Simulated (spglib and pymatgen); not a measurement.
# DyP₃H₆O₆ structure problem

Space group C2/m (No. 12); a = 15.209 Å, b = 5.817 Å, c = 12.515 Å, α = 90.00°, β = 122.10°, γ = 90.00°

| atom | site | symmetry | x | y | z |
|---|---|---|---|---|---|
| Dy | 2c | 2/m | 0.5000 | 0.5000 | 0.5000 |
| Dy | 2a | 2/m | 0.0000 | 0.0000 | 0.0000 |
| H | 8j | 1 | 0.2224 | 0.1913 | 0.3795 |
| H | 4i | m | 0.3239 | 0.0000 | 0.1686 |
| H | 4i | m | 0.4976 | 0.0000 | 0.2739 |
| H | 4i | m | 0.2656 | 0.5000 | 0.0866 |
| H | 4i | m | 0.2037 | 0.5000 | 0.2123 |
| P | 4i | m | 0.1557 | 0.0000 | 0.3514 |
| P | 4i | m | 0.4131 | 0.0000 | 0.2917 |
| P | 4i | m | 0.1713 | 0.5000 | 0.0833 |
| O | 4i | m | 0.1189 | 0.0000 | 0.4433 |
| O | 4i | m | 0.0739 | 0.0000 | 0.2114 |
| O | 8j | 1 | 0.1141 | 0.2767 | 0.0230 |
| O | 8j | 1 | 0.4140 | 0.2230 | 0.3556 |

Q: List the strongest reflections for Cu Kα radiation (λ = 1.54184 Å).

A: Simulated powder pattern, Cu Kα, λ = 1.54184 Å (kinematic, ideal powder, no thermal factors, no anomalous dispersion; the 30 strongest lines at most, above 1 %, up to 2θ = 90°):

| 2θ (°) | d (Å) | I/Imax (%) | hkl |
|---|---|---|---|
| 13.75 | 6.442 | 65 | (200) |
| 14.97 | 5.917 | 56 | (-2 0 2) |
| 16.72 | 5.301 | 100 | (110)+(002) |
| 20.30 | 4.374 | 8.0 | (111) |
| 20.95 | 4.241 | 15 | (-1 1 2) |
| 23.42 | 3.798 | 22 | (-3 1 1) |
| 23.49 | 3.787 | 23 | (-4 0 2) |
| 23.99 | 3.709 | 28 | (-3 1 2) |
| 25.79 | 3.455 | 26 | (310) |
| 26.25 | 3.395 | 55 | (112) |
| 28.82 | 3.098 | 12 | (-2 0 4) |
| 30.74 | 2.908 | 17 | (020) |
| 32.63 | 2.745 | 18 | (-3 1 4) |
| 33.28 | 2.692 | 18 | (-5 1 2) |
| 33.82 | 2.651 | 15 | (220)+(004) |
| 34.36 | 2.610 | 14 | (-1 1 4)+(-2 2 2) |
| 35.82 | 2.507 | 9.7 | (-6 0 2) |
| 36.62 | 2.454 | 16 | (312) |
| 36.72 | 2.448 | 14 | (-5 1 4) |
| 38.20 | 2.356 | 9.3 | (510) |
| 39.05 | 2.307 | 11 | (-4 2 2) |
| 41.28 | 2.187 | 16 | (222)+(114) |
| 42.64 | 2.120 | 9.3 | (-2 2 4)+(005) |
| 46.95 | 1.935 | 7.4 | (-5 1 6) |
| 47.42 | 1.917 | 6.8 | (130) |
| 47.90 | 1.899 | 11 | (-6 2 2) |
| 48.05 | 1.893 | 7.0 | (-8 0 4)+(-8 0 3) |
| 51.56 | 1.773 | 8.1 | (-7 1 6) |
| 51.99 | 1.759 | 7.5 | (132) |
| 55.87 | 1.646 | 8.5 | (-2 2 6)+(-3 3 4) |

The structure is the DFT-relaxed one (GGA, GGA+U or r2SCAN) of Materials Project entry mp-1198016. By spglib and pymatgen, symprec 0.01 Å.
